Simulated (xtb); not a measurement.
xtb input (GFN2-xTB):

```bash
xtb mol.xyz --gfn 2 --sp --chrg 0 --uhf 0
```
mol.xyz:
```
2

Al    -0.00000000    -0.00000000    -0.68384703
F      0.00000000     0.00000000     0.98777904
```

Output:

```
           -------------------------------------------------
          |                Calculation Setup                |
           -------------------------------------------------

           -------------------------------------------------
          |                 G F N 2 - x T B                 |
           -------------------------------------------------

        Reference                      10.1021/acs.jctc.8b01176
      * Hamiltonian:
        H0-scaling (s, p, d)           1.850000    2.230000    2.230000
        zeta-weighting                 0.500000
      * Dispersion:
        s8                             2.700000
        a1                             0.520000
        a2                             5.000000
        s9                             5.000000
      * Repulsion:
        kExp                           1.500000    1.000000
        rExp                           1.000000
      * Coulomb:
        alpha                          2.000000
        third order                    shell-resolved
        anisotropic                    true
        a3                             3.000000
        a5                             4.000000
        cn-shift                       1.200000
        cn-exp                         4.000000
        max-rad                        5.000000

          ...................................................
          :                      SETUP                      :
          :.................................................:
          :  # basis functions                  14          :
          :  # atomic orbitals                  13          :
          :  # shells                            5          :
          :  # electrons                        10          :
          :  max. iterations                   250          :
          :  Hamiltonian                  GFN2-xTB          :
          :  restarted?                      false          :
          :  GBSA solvation                  false          :
          :  PC potential                    false          :
          :  electronic temp.          300.0000000     K    :
          :  accuracy                    1.0000000          :
          :  -> integral cutoff          0.2500000E+02      :
          :  -> integral neglect         0.1000000E-07      :
          :  -> SCF convergence          0.1000000E-05 Eh   :
          :  -> wf. convergence          0.1000000E-03 e    :
          :  Broyden damping             0.4000000          :
          :  net charge                          0          :
          :  unpaired electrons                  0          :
          ...................................................

 iter      E             dE          RMSdq      gap      omega  full diag
   1     -5.8427011 -0.584270E+01  0.205E+01    3.15       0.0  T
   2     -5.8450083 -0.230726E-02  0.113E+01    3.11       1.0  T
   3     -5.8437824  0.122596E-02  0.189E+00    2.85       1.0  T
   4     -5.8454429 -0.166056E-02  0.909E-01    2.85       1.0  T
   5     -5.8454456 -0.269010E-05  0.827E-02    2.81       1.0  T
   6     -5.8454456  0.741553E-07  0.216E-02    2.82       3.3  T
   7     -5.8454457 -0.134842E-06  0.589E-03    2.82      12.0  T
   8     -5.8454457 -0.652571E-10  0.944E-04    2.82      74.9  T
   9     -5.8454457 -0.414468E-10  0.202E-04    2.82     350.7  T

   *** convergence criteria satisfied after 9 iterations ***

         #    Occupation            Energy/Eh            Energy/eV
      -------------------------------------------------------------
         1        2.0000           -0.7894400             -21.4818
         2        2.0000           -0.4960680             -13.4987
         3        2.0000           -0.4945841             -13.4583
         4        2.0000           -0.4945841             -13.4583
         5        2.0000           -0.3244195              -8.8279 (HOMO)
         6                         -0.2207732              -6.0075 (LUMO)
         7                         -0.2207732              -6.0075
         8                         -0.1691150              -4.6019
         9                         -0.1292779              -3.5178
        10                         -0.1292779              -3.5178
       ...                                ...                  ...
        13                          0.7011578              19.0795
      -------------------------------------------------------------
                  HL-Gap            0.1036463 Eh            2.8204 eV
             Fermi-level           -0.2725964 Eh           -7.4177 eV

 SCC (total)                   0 d,  0 h,  0 min,  0.002 sec
 SCC setup                      ...        0 min,  0.000 sec (  4.982%)
 Dispersion                     ...        0 min,  0.000 sec (  1.081%)
 classical contributions        ...        0 min,  0.000 sec (  0.763%)
 integral evaluation            ...        0 min,  0.001 sec ( 29.939%)
 iterations                     ...        0 min,  0.001 sec ( 47.747%)
 molecular gradient             ...        0 min,  0.000 sec (  9.951%)
 printout                       ...        0 min,  0.000 sec (  4.985%)

         :::::::::::::::::::::::::::::::::::::::::::::::::::::
         ::                     SUMMARY                     ::
         :::::::::::::::::::::::::::::::::::::::::::::::::::::
         :: total energy              -5.834316074363 Eh    ::
         :: gradient norm              0.011269432343 Eh/a0 ::
         :: HOMO-LUMO gap              2.820360689410 eV    ::
         ::.................................................::
         :: SCC energy                -5.845445690091 Eh    ::
         :: -> isotropic ES            0.013708529543 Eh    ::
         :: -> anisotropic ES          0.001088789259 Eh    ::
         :: -> anisotropic XC         -0.001158137263 Eh    ::
         :: -> dispersion             -0.000401107260 Eh    ::
         :: repulsion energy           0.011129615728 Eh    ::
         :: add. restraining           0.000000000000 Eh    ::
         :: total charge               0.000000000000 e     ::
         :::::::::::::::::::::::::::::::::::::::::::::::::::::

           -------------------------------------------------
          |                Property Printout                |
           -------------------------------------------------

    * Orbital Energies and Occupations

         #    Occupation            Energy/Eh            Energy/eV
      -------------------------------------------------------------
         1        2.0000           -0.7894400             -21.4818
         2        2.0000           -0.4960680             -13.4987
         3        2.0000           -0.4945841             -13.4583
         4        2.0000           -0.4945841             -13.4583
         5        2.0000           -0.3244195              -8.8279 (HOMO)
         6                         -0.2207732              -6.0075 (LUMO)
         7                         -0.2207732              -6.0075
         8                         -0.1691150              -4.6019
         9                         -0.1292779              -3.5178
        10                         -0.1292779              -3.5178
        11                         -0.0537025              -1.4613
        12                         -0.0537025              -1.4613
        13                          0.7011578              19.0795
      -------------------------------------------------------------
                  HL-Gap            0.1036463 Eh            2.8204 eV
             Fermi-level           -0.2725964 Eh           -7.4177 eV

     #   Z          covCN         q      C6AA      α(0)
     1  13 Al       0.672     0.272   379.093    50.752
     2   9 F        0.672    -0.272    12.024     4.093

 Mol. C6AA /au·bohr⁶  :        493.447263
Note: The following floating-point exceptions are signalling: IEEE_DENORMAL
normal termination of xtb
 Mol. C8AA /au·bohr⁸  :      40682.405911
 Mol. α(0) /au        :         54.845945

Wiberg/Mayer (AO) data.
largest (>0.10) Wiberg bond orders for each atom

 ---------------------------------------------------------------------------
     #   Z sym  total        # sym  WBO       # sym  WBO       # sym  WBO
 ---------------------------------------------------------------------------
     1  13 Al   1.296 --     2 F    1.296
     2   9 F    1.296 --     1 Al   1.296
 ---------------------------------------------------------------------------

Topologies differ in total number of bonds
Writing topology from bond orders to xtbtopo.mol

molecular dipole:
                 x           y           z       tot (Debye)
 q only:        0.000       0.000      -0.859
   full:        0.000      -0.000      -0.725       1.843
molecular quadrupole (traceless):
                xx          xy          yy          xz          yz          zz
 q only:        0.247       0.000       0.247       0.000       0.000      -0.493
  q+dip:        0.362       0.000       0.362      -0.000       0.000      -0.724
   full:        1.445      -0.000       1.445      -0.000       0.000      -2.889

           -------------------------------------------------
          | TOTAL ENERGY               -5.834316074363 Eh   |
          | GRADIENT NORM               0.011269432343 Eh/α |
          | HOMO-LUMO GAP               2.820360689410 eV   |
           -------------------------------------------------

------------------------------------------------------------------------
------------------------------------------------------------------------
 total:
 SCF:
```
